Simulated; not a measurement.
# A thicker film of ZnO (10-10) from two thinner ones

In a field along its normal an insulating film takes a dipole p. Written as a length, p/(ε₀AE), it should grow by 1 − 1/ε for each ångström added.

**Method.** Plane waves with PAW datasets (the program's set soft_2), PBE; wurtzite films relaxed at a bulk in-plane lattice constant near the measured one, then held in weak fields of both signs with a dipole correction (A is the cell's area, E the outer field).

| run | distance between the outer atoms (Å) | p/(ε₀AE) (Å) |
| --- | --- | --- |
| 3 units | 6.782 | 6.964 |
| 4 units | 9.639 | 9.294 |
| 6 units | 15.385 | ? |

**Question.** What value belongs in the row marked “?”, and how far can the other rows tell?

Two rows fix a line: slope = (9.294 − 6.964) / (9.639 − 6.782) = 0.8155, intercept 1.4333. That slope means ε = 1/(1 − 0.8155) = 5.42. At 15.385 it gives 0.8155 × 15.385 + 1.4333 = 13.980 Å, beyond the rows fitted. Rounding of the rows alone allows about ±0.005 Å there; two rows can't show whether the line holds.

The run itself gives 13.944 Å: a miss of −0.036 Å, or 0.3 % of the value. The length is met to within 1 %, though ε is more sensitive than the length: the two thickest films give ε = 5.24.

Caveats: This is the electronic response alone. A unit is one step of the cut along the normal (a plane, a pair of planes or a cell), and the layers relax along it, away from their bulk spacing where the functional's lattice constant differs from the one held.

Wall times in the study that this comes from, which may hold more runs than are used here (ZnO), all on 8 threads of Arm Neoverse V2, shared host:

| run | level | atoms | k-mesh | cutoff | runs | wall time |
| --- | --- | --- | --- | --- | --- | --- |
| relaxation of atoms | PBE | 12 | 8×6×1 | 420 eV | 3 | 26 to 49 s each |
| SCF | PBE | 12 | 8×6×1 | 420 eV | 3 | 10 to 11 s each |
| relaxation of atoms | PBE | 16 | 8×6×1 | 420 eV | 1 | 72 s |
| SCF | PBE | 16 | 8×6×1 | 420 eV | 3 | 16 to 19 s each |
| relaxation of atoms | PBE | 24 | 8×6×1 | 420 eV | 3 | 99 s to 3.2 min each |
| SCF and DOS | PBE | 24 | 8×6×1 | 420 eV | 1 | 38 s |
| SCF | PBE | 24 | 8×6×1 | 420 eV | 2 | 45 s each |
| SCF and bands | PBE | 4 | 10×10×6 | 420 eV | 1 | 1.4 s |
| align-bands (post-processing) | PBE | 24 | – | – | 2 | 0.06 to 0.07 s each |
| SCF | HSE06 | 4 | 8×8×4 | 420 eV | 1 | 6.3 s |
